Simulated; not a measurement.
**Sensitivity of a calculation on CaS (Fm-3m, 2 atoms in the cell) to its settings**

```yaml
crystal:
  lattice:
    - [0.00000, 2.80617, 2.80617]
    - [2.80617, 0.00000, 2.80617]
    - [2.80617, 2.80617, 0.00000]
  atoms:
    - { symbol: Ca, position: [0.00000, 0.00000, 0.00000] }
    - { symbol: S, position: [0.50000, 0.50000, 0.50000] }
```

Base run A: PBE0, default PAW files made with PBE, self-consistent single point.

Its settings: basis.ecutwfc = 30.9 Ry; kpoints.mp_grid.grid = 5 5 5; hamiltonian.xc = pbe0; hamiltonian.pseudopotentials = {kind: paw} (the program's default PAW files); scf.occupations.method = fermi_dirac; scf.occupations.width = 0.0037 Ry.

The starting cell comes from a database of computed structures (which also holds hypothetical and non-ambient phases and stackings), without a prior relaxation at this level. Its lattice was rescaled by a random factor within 2.5 % of one. The program's pressure includes its estimate of the finite-basis (Pulay) stress. Another mesh or the band path of this cell gives a smaller gap, so this value is not converged in the mesh.

ΔF is the free energy per atom less that of run A. A dash stands where there is no value to compare (another energy zero or no entropy term, no result, no spin, no clean gap, or a mesh too coarse for one). Absolute energies have different zeros for different potentials, functionals, Hubbard and dispersion terms and are not compared across them.

Run A gave: pressure (GPa) 2.98; gap on the mesh (eV) 4.150.

Runs:
- B: hamiltonian.xc: pbe0 → pbe [PBE]
- C: hamiltonian.xc: pbe0 → hse06 [HSE06]
- D: scf.convergence.dr2_threshold: default (1e-07 eV) → 1e-06 eV
- E: scf.exx.singularity: default → regularized
- F: scf.mixing.preconditioner: default (the program chose none) → none
- G: scf.mixing.algorithm: default (the program chose MSR1) → msr1; scf.mixing.ndim: default → 3

Task: What does run B change against A?

Result: The pressure goes from 2.98 to 3.38 GPa and the gap on the mesh goes from 4.150 to 2.389 eV.

Task: What does run E change against A?

Result: The pressure moves little (2.98 to 2.93 GPa) and the gap on the mesh goes from 4.150 to 4.170 eV.

Task: What does run C change against A?

Result: The pressure moves little (2.98 to 3.04 GPa) and the gap on the mesh goes from 4.150 to 3.445 eV.

| run | ΔF (meV/atom) | pressure (GPa) | gap on the mesh (eV) |
|---|---|---|---|
| A | 0.00 | 2.98 | 4.150 |
| B | – | 3.38 | 2.389 |
| C | – | 3.04 | 3.445 |
| D | 0.00 | 2.98 | 4.150 |
| E | – | 2.93 | 4.170 |
| F | 0.00 | 2.98 | 4.150 |
| G | 0.00 | 2.98 | 4.150 |

Keys are those of the program.
